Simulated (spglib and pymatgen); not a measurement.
**Si₃NiP₄ in I-42m**

```cif
data_Ni2P8Si6
_chemical_formula_sum 'Si6 Ni2 P8'
_space_group_name_H-M_alt 'I-42m'
_space_group_IT_number 121
_space_group_name_Hall 'I -4 2'
_cell_length_a 5.16839
_cell_length_b 5.16839
_cell_length_c 10.34767
_cell_angle_alpha 90.000
_cell_angle_beta 90.000
_cell_angle_gamma 90.000
loop_
_atom_site_label
_atom_site_type_symbol
_atom_site_symmetry_multiplicity
_atom_site_Wyckoff_symbol
_atom_site_fract_x
_atom_site_fract_y
_atom_site_fract_z
_atom_site_occupancy
Si1 Si 4 d 0.00000 0.50000 0.25000 1
Si2 Si 2 b 0.00000 0.00000 0.50000 1
Ni1 Ni 2 a 0.00000 0.00000 0.00000 1
P1 P 8 i 0.25850 0.25850 0.38137 1
```

### Question
Describe the stacking of atomic layers parallel to (001) and the surface mesh of an ideal cut.

### Answer
Surface mesh 5.168 Å × 5.168 Å, angle 90.0°, area 26.71 Å². The stacking repeats (up to a lateral shift) every 5.174 Å. Layers (atoms within 0.1 Å grouped), per mesh:

| layer | height (Å) | atoms | gap to next (Å) |
|---|---|---|---|
| 1 | 0.00 | P2 | 1.23 |
| 2 | 1.23 | Ni Si | 1.23 |
| 3 | 2.46 | P2 | 1.36 |
| 4 | 3.81 | Si2 | 1.36 |

Coordinates from mp-8311 of the Materials Project (computed, not measured). Worked out with spglib and pymatgen to 0.01 Å.
